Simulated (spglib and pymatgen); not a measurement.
# Pr$_{3}$(NiGe)$_{4}$: one structure

```
CELL_PARAMETERS angstrom
     -2.07641     2.09396    12.07819
      2.07641    -2.09396    12.07819
      2.07641     2.09396   -12.07819
ATOMIC_POSITIONS crystal
  Pr 0.00000 0.00000 0.00000
  Pr 0.85148 0.35148 0.50000
  Pr 0.14852 0.64852 0.50000
  Ni 0.54973 0.54973 0.00000
  Ni 0.45027 0.45027 0.00000
  Ni 0.69916 0.19916 0.50000
  Ni 0.30084 0.80084 0.50000
  Ge 0.24996 0.24996 0.00000
  Ge 0.75004 0.75004 0.00000
  Ge 0.59966 0.09966 0.50000
  Ge 0.40034 0.90034 0.50000
```

Give the reciprocal lattice vectors (with 2π) and the volume of the Brillouin zone.

rows in 1/Å:
```
0.0000  1.5003  0.2601
1.5130  0.0000  0.2601
1.5130  1.5003  0.0000
```

Zone volume 1.181 Å⁻³.

Reduce the Γ-centred 12×12×12 Monkhorst–Pack mesh by symmetry and time reversal: how many points are left?

280 of 1728.

Structure: Materials Project mp-10221, relaxed with DFT. By spglib and pymatgen, symprec 0.01 Å.
